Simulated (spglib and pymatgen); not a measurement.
```cif
data_H4Ag2As6O18
_chemical_formula_sum 'Ag2 H4 As6 O18'
_space_group_name_H-M_alt 'P-1'
_space_group_IT_number 2
_space_group_name_Hall '-P 1'
_cell_length_a 7.33788
_cell_length_b 7.80117
_cell_length_c 8.05324
_cell_angle_alpha 111.110
_cell_angle_beta 106.548
_cell_angle_gamma 105.989
loop_
_atom_site_label
_atom_site_type_symbol
_atom_site_symmetry_multiplicity
_atom_site_Wyckoff_symbol
_atom_site_fract_x
_atom_site_fract_y
_atom_site_fract_z
_atom_site_occupancy
Ag1 Ag 2 i 0.29670 0.82910 0.04190 1
H1 H 2 i 0.13140 0.36500 0.92220 1
H2 H 2 i 0.36360 0.18760 0.60940 1
As1 As 2 i 0.37160 0.35230 0.16570 1
As2 As 2 i 0.18460 0.83400 0.45690 1
As3 As 2 i 0.15610 0.43670 0.47620 1
O1 O 2 i 0.28120 0.46790 0.03230 1
O2 O 2 i 0.39840 0.14640 0.03930 1
O3 O 2 i 0.09360 0.79070 0.22260 1
O4 O 2 i 0.19000 0.28570 0.26060 1
O5 O 2 i 0.08660 0.56340 0.68030 1
O6 O 2 i 0.39240 0.43810 0.64570 1
O7 O 2 i 0.38970 0.07330 0.62290 1
O8 O 2 i 0.00500 0.18020 0.44860 1
O9 O 2 i 0.68120 0.31070 0.49460 1
```

Q: Compute the powder pattern for Co Kα radiation (λ = 1.79026 Å).

A: Simulated powder pattern, Co Kα, λ = 1.79026 Å (kinematic, ideal powder, no thermal factors, no anomalous dispersion; the 30 strongest lines at most, above 1 %, up to 2θ = 90°):

```
2θ (°)  d (Å)  I/Imax (%)                hkl
------  -----  ----------  -----------------
15.60   6.595          14              (010)
15.75   6.534          32           (0 -1 1)
17.07   6.031          35           (1 -1 0)
26.61   3.890         100              (101)
27.62   3.749          63           (0 -2 1)
27.76   3.732          21           (-1 0 2)
28.64   3.619          66           (1 -2 0)
30.58   3.395          51              (002)
32.62   3.187          29              (200)
33.90   3.071         100           (-2 0 2)
34.76   2.997          41           (1 -1 2)
35.69   2.921          16           (-1 1 2)
35.96   2.899          33           (1 2 -2)
37.46   2.787          36           (2 -2 1)
38.34   2.726          17           (-2 2 1)
41.52   2.525          33              (120)
42.80   2.453          18           (0 -3 2)
45.14   2.332          19           (-3 0 1)
45.18   2.330          11           (3 -1 0)
48.05   2.198          11              (030)
48.26   2.190          11           (-1 2 2)
50.02   2.117          12           (2 -3 2)
51.37   2.065          16           (1 -3 3)
54.84   1.944          12           (3 -3 1)
57.34   1.866        10.0           (-2 0 4)
60.54   1.776          15           (3 2 -2)
66.87   1.625          10           (-3 1 4)
71.83   1.526          12           (3 -3 3)
75.44   1.463          11           (2 -5 3)
79.19   1.404          11  (-5 3 1)+(4 2 -4)
```

Structure: Materials Project mp-985701, relaxed with DFT. (spglib and pymatgen; tolerance 0.01 Å.)
